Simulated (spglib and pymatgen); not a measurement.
KHO: a form to analyse

KHO: monoclinic, a = 5.6468 Å, b = 3.9683 Å, c = 7.8519 Å, α = 90.00°, β = 112.62°, γ = 90.00°.

Compute d for (1 1 -1) and (3 1 -2) and their interplanar angle.

d(1 1 -1) = 3.178 Å, d(3 1 -2) = 1.693 Å, angle between normals 29.9°; both lie in the zone [-1 -1 -2].

Compute d for (-1 1 3) and (031) and their interplanar angle.

d(-1 1 3) = 2.179 Å, d(031) = 1.301 Å, angle between normals 47.7°; both lie in the zone [-8 1 -3].

Give the spacings of the planes (2 1 -1) and (0 -1 2) and the angle between them.

d(2 1 -1) = 2.300 Å, d(0 -1 2) = 2.676 Å, angle between normals 112.0°; both lie in the zone [1 -4 -2].

Structure: Materials Project mp-642817, relaxed with DFT. Analysis: spglib and pymatgen, 0.01 Å.
